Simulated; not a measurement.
A user runs the unnamed code on CuGe (P1, 2 atoms in the cell) and asks whether the run is sound. The aim is a self-consistent single point with DFT, PBEsol, plane waves, default PAW files made with PBE.

Input as run:

Input for the unnamed code:
```yaml
crystal:
  lattice:
    - [3.003403, 0.000000, 0.000000]
    - [0.000000, 3.003403, 0.000000]
    - [0.000000, 0.000000, 3.003403]
  atoms:
    - { symbol: Cu, position_ang: [0.009752, -0.033013, -0.019111] }
    - { symbol: Ge, position_ang: [1.491949, 1.534715, 1.520812] }
basis:
  ecutwfc: 15.4 Ry
kpoints:
  mp_grid:
    grid: [6, 6, 6]
hamiltonian:
  xc: pbesol
  pseudopotentials:
    kind: paw
scf:
  occupations:
    method: methfessel_paxton
    width: 0.0147 Ry
output:
  forces: true
  eigenvalues: true
  stress: true
```

Output (repeated stretches shortened):

```
WARN basis.ecutwfc = 209.5276740941076 eV is below the records' recommended cutoff, and the density's cutoff is lower with it unless basis.ecutrho_ratio is …
   [... lines left out ...]
Crystal: 2 atoms, lattice volume = 27.092 Å³
Basis set: ecut = 209.5276740941076 eV, 179 PW (Γ), exchange–correlation on 30×30×30 points (8 copies of the dense FFT grid, shifted against one another)
Bands: 21, of which v1, the nominal top of the filled ones, is band 17 counted from 1 (16 counted from 0)
Symmetry: 1 space group operations
Space group: P1 (ITA 1), of the structure as read, at distance tolerance 3.0e-5 Å
k-points: 112 of 216 (time reversal used)
PAW frozen core: Cu, regenerated for the run's functional, and the local potential with it
PAW frozen core: Ge, regenerated for the run's functional, and the local potential with it
Initial density: superposition of atomic densities (neutral atoms: chi_scale 0, normalization atom), corrected by the library's trained network
Initial wavefunctions: pseudopotential atomic-orbital guess
Eigensolver: davidson
Functional: x = pbesol(κ = 0.804, μ = 0.12345679012345678), c = pbesol(β = 0.046)
SCF iter   1: F=—  HF=-10827.982917 eV  |F-HF|=—  |Δ(HF+E_count)|=         —  Δρ=1.42e-1  dr2=2.36e0  ethr=1.77e-3  ⟨swp⟩=4.1  Hψ=8138  notcnv=0
all-band conjugate gradients solve this SCF's bands
preconditioner: auto → none
SCF iter   2: F=—  HF=-10825.055671 eV  |F-HF|=—  |Δ(HF+E_count)|=    2.93e0  S|Δr|=    0.00e0  Δρ=2.87e-2  dr2=1.84e-1  ethr=1.77e-3  ⟨swp⟩=2.0  Hψ=5551  notcnv=0  defer=49
   [... lines left out ...]
SCF iter   5: F=—  HF=-10824.853600 eV  |F-HF|=—  |Δ(HF+E_count)|=   2.44e-4  S|Δr|=    0.00e0  Δρ=3.40e-4  dr2=1.83e-5  ethr=1.07e-6  ⟨swp⟩=2.0  Hψ=3608  notcnv=0  defer=47
SCF iter   6: F=—  HF=-10824.853372 eV  |F-HF|=—  |Δ(HF+E_count)|=   2.28e-4  S|Δr|=    0.00e0  Δρ=2.18e-5  dr2=4.56e-8  ethr=3.03e-10  ⟨swp⟩=4.5  Hψ=9040  notcnv=0
SCF iter   7: F=-10824.853372 eV  HF=-10824.853372 eV  |F-HF|=2.83e-9  |Δ(HF+E_count)|=   1.98e-8  S|Δr|=    0.00e0  Δρ=3.82e-6  dr2=3.49e-9  ethr=1.38e-10  ⟨swp⟩=1.1  Hψ=6563  notcnv=0
SCF 1 converged in 7 iterations: F = -10824.853372 eV  dr2 = 3.49e-9
Stability not checked (fill_not_monotonic)
Free energy (F): -10824.853372 eV
Internal energy: -10824.850532 eV  (E = F + TS)
E sigma→0 (E₀):  -10824.852662 eV
Entropy (-TS):   -0.002840 eV (-1.420 meV/atom)
Fermi energy:    15.226720 eV
--- Forces (eV/Å), atoms counted from 1 ---
  atom   1  Cu    -0.05568617     0.18385694     0.10827451
  atom   2  Ge     0.05568493    -0.18385322    -0.10827221
--- Stress (GPa, compression-positive) ---
       15.431004      -0.072800      -0.050068
       -0.072800      15.242067       0.132839
       -0.050068       0.132839      15.380368
  P = ⅓ Tr σ = 15.3511 GPa (153.511 kbar)
  The stress holds the Pulay correction. Without it, at fixed plane waves, as pw.x and ABINIT print it: P = -492.3293 GPa
```

Q: Can these results be used? Check the input.

A: The run is not sound. The fault is a basis or grid far too coarse for these potentials. The error of an incomplete plane-wave basis or grid does not cancel at such settings. To fix it, restore the cutoff that the potentials need and check convergence. The run converged in 7 iterations without an error; against the sound input the free energy goes up by 8.47 eV/atom, the pressure goes from 9.46 to 15.35 GPa and the largest force goes from 0.202 to 0.221 eV/Å. At a fixed set of plane waves, without the program's Pulay estimate, the pressure is -492.33 GPa against 9.38 GPa.

An input that runs soundly differs in these lines (not the only fix; some lines may just follow from the change or write a value another way):
```diff
-basis:
-  ecutwfc: 15.4 Ry
```

With that input, the run converged in 6 iterations: free energy E − TS (on the zero of these files) -10841.7949 eV; Fermi level (on the code's own zero) 15.67 eV; pressure 9.46 GPa; largest force (vector length) 0.202 eV/Å (DFT, PBEsol, plane waves, default PAW files made with PBE).

On the sound input: the starting cell was generated: these elements placed on a structure prototype, without a prior relaxation; it need not be a known phase or ordering of this composition. Its atoms were displaced at random. Spin polarisation is off. With a pressure of about 9 GPa the cell is away from its equilibrium volume at this level. The unnamed code's pressure includes its estimate of the finite-basis (Pulay) stress. Without a gap this mesh is coarse (it stands for a supercell whose shortest vector is 18 Å).
